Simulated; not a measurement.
System: interstitial Li in amorphous Si27O24N20 (a melt-quenched model of 71 atoms) (charge state +1). The step: Li moves alone to another site; the atom moves 3.13 Å along (0.26, -0.17, 0.10) of the unit cell; the moving atom starts with neighbours N at 2.05, N at 2.37; O at 2.11, O at 2.21; Si at 2.55, Si at 2.64 Å and ends with N at 1.98, N at 2.49; O at 2.00, O at 2.04, O at 2.10 Å. DFT values are from the program (plane-wave PAW, 420 eV unless said) in a cell of 71 host sites, spin-restricted, static, with no finite-size correction. The charge state is imposed; whether it is stable for some Fermi level was not computed. Sites that were not tried may lie lower. For the PBE band: the saddle point's order was not checked.

```tsv
Level	Forward barrier (eV)	Cost of the band or of the saddle's single point
CHGNet universal potential (has no charge state), its own band	0.38	-
PBE, the Γ point alone, band relaxed	0.19	around 9 core-minutes (rough)
PBE, a 2×2×2 k-point mesh shifted by half a step, same geometries	0.20	about 110 core-seconds (a rough figure)
r2SCAN at 500 eV, the Γ point alone, same geometries	0.19	about 60 core-seconds (a rough figure)
HSE06, Γ point alone, same geometries	(withheld)	about 3 core-minutes (a rough figure)
```

Q: Complete the blanks.

A: 
- HSE06, Γ point alone, same geometries, Forward barrier (eV): 0.23

The program is a quantum-chemistry and plane-wave code.
